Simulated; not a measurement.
Reaction: CH3F3Si (SMILES F[Si](C)(F)F) → CH3 (SMILES [CH3], doublet) + SiF3 (SMILES F[Si](F)F, doublet) (the C-Si bond breaks)
Each species at its own B3LYP-D3(BJ)/def2-TZVP minimum.

Total energies in hartree. Radicals and triplets start from unrestricted determinants; spin-orbit coupling is neglected. Correlated methods leave the cores frozen. No relativity.

```tsv
species	HF/cc-pV(T+d)Z	CCSD(T)/cc-pV(T+d)Z	HF/cc-pV(Q+d)Z	CCSD(T)/cc-pV(Q+d)Z	CCSD(T)/cc-pV(D+d)Z	CCSDT(Q)/cc-pV(D+d)Z
1: CH3F3Si (trifluoro(methyl)silane, SMILES C[Si](F)(F)F)	-627.25348	-628.34488	-627.28957	-628.47132	-627.93048	-627.93296
2: CH3 (SMILES [CH3], doublet)	-39.57748	-39.76098	-39.58026	-39.77245	-39.71583	-39.71634
3: SiF3 (SMILES F[Si](F)F, doublet)	-587.54784	-588.41650	-587.58229	-588.53019	-588.05106	-588.05313
```

Work out the bond dissociation energy (electronic) in kJ/mol: take Hartree-Fock from cc-pV(Q+d)Z, extrapolate the CCSD(T) correlation energy as X^-3 (X = 3, 4), and add CCSDT(Q) - CCSD(T) in cc-pV(D+d)Z. 1 hartree = 2625.5 kJ/mol.


Species 1: correlation (64·(-1.18175) - 27·(-1.09140))/37 = -1.24768; step -0.00248; E1 = -627.28957 + (-1.24768) + (-0.00248) = -628.53973
Species 2: correlation (64·(-0.19219) - 27·(-0.18350))/37 = -0.19853; step -0.00051; E2 = -39.58026 + (-0.19853) + (-0.00051) = -39.77930
Species 3: correlation (64·(-0.94790) - 27·(-0.86866))/37 = -1.00572; step -0.00207; E3 = -587.58229 + (-1.00572) + (-0.00207) = -588.59008
-1·E1 +1·E2 +1·E3 = 0.17035 hartree = 447.3 kJ/mol.
